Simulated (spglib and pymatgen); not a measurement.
Space group P4/nmm, origin choice 1 (No. 129); a = 4.2094 Å, b = 4.2094 Å, c = 9.6669 Å, α = 90.00°, β = 90.00°, γ = 90.00°

| atom | site | symmetry | x | y | z |
|---|---|---|---|---|---|
| Sm | 2c | 4mm | 0.0000 | 0.5000 | 0.1097 |
| Mn | 2b | -4m2 | 0.5000 | 0.5000 | 0.5000 |
| Sb | 2c | 4mm | 0.5000 | 0.0000 | 0.3060 |
| O | 2a | -4m2 | 0.0000 | 0.0000 | 0.0000 |

Expand the sites to the full conventional cell.

8 atoms, in fractional coordinates:

```json
[
 {"atom": "Sm", "x": "0.0000", "y": "0.5000", "z": "0.1097"},
 {"atom": "Sm", "x": "0.5000", "y": "0.0000", "z": "0.8903"},
 {"atom": "Mn", "x": "0.0000", "y": "0.0000", "z": "0.5000"},
 {"atom": "Mn", "x": "0.5000", "y": "0.5000", "z": "0.5000"},
 {"atom": "Sb", "x": "0.0000", "y": "0.5000", "z": "0.6940"},
 {"atom": "Sb", "x": "0.5000", "y": "0.0000", "z": "0.3060"},
 {"atom": "O", "x": "0.0000", "y": "0.0000", "z": "0.0000"},
 {"atom": "O", "x": "0.5000", "y": "0.5000", "z": "0.0000"}
]
```

The structure is the DFT-relaxed one (GGA, GGA+U or r2SCAN) of Materials Project entry mp-510488. (spglib and pymatgen; tolerance 0.01 Å.)
